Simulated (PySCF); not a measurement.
Gas-phase reaction: 2 AuF ⇌ 2 Au + F₂

Computed with PySCF and rigid-rotor harmonic-oscillator thermochemistry at 1 bar. † marks an energy on the PBE0/def2-TZVP geometry and frequencies. CCSD(T) freezes the core. Open shells (unrestricted): Au (multiplicity 2); the rest are closed-shell singlets. B3LYP is the form with VWN-RPA correlation. Au: scalar-relativistic def2 core potential, no spin-orbit coupling. CCSD(T) isn't extrapolated to the basis-set limit; its ΔH°(298 K) is 355.1 kJ in def2-SVP and 394.7 kJ in def2-TZVPP. The harmonic model lacks anharmonicity and excited electronic states, which grow with temperature; levels with a mode under 35 cm⁻¹ are left out. Warning, large T1 diagnostic: AuF (CCSD(T)/def2-SVP†, CCSD(T)/def2-TZVPP†).

ΔH° and ΔS° at 298 K: B3LYP/def2-TZVP† 383 kJ, 79 J/K; BLYP/def2-TZVP† 392 kJ, 79 J/K; CCSD(T)/def2-SVP† 355 kJ, 79 J/K; CCSD(T)/def2-TZVPP† 395 kJ, 79 J/K; HF/def2-TZVP† 333 kJ, 79 J/K; M06-2X/def2-TZVP† 364 kJ, 79 J/K.

Task: With the heat capacities included, give log10 K (1 bar) at 500, 600, 1000, 1400, 1600 K from B3LYP/def2-TZVP†, BLYP/def2-TZVP†, CCSD(T)/def2-SVP†, CCSD(T)/def2-TZVPP†, HF/def2-TZVP†, M06-2X/def2-TZVP†.

Result: 
```csv
T (K),B3LYP/def2-TZVP†,BLYP/def2-TZVP†,CCSD(T)/def2-SVP†,CCSD(T)/def2-TZVPP†,HF/def2-TZVP†,M06-2X/def2-TZVP†
500,-35.9,-36.8,-33.0,-37.1,-30.7,-33.9
600,-29.2,-30.0,-26.8,-30.2,-24.9,-27.6
1000,-15.8,-16.3,-14.4,-16.4,-13.2,-14.8
1400,-10.1,-10.4,-9.0,-10.5,-8.2,-9.4
1600,-8.3,-8.5,-7.3,-8.6,-6.6,-7.6
```
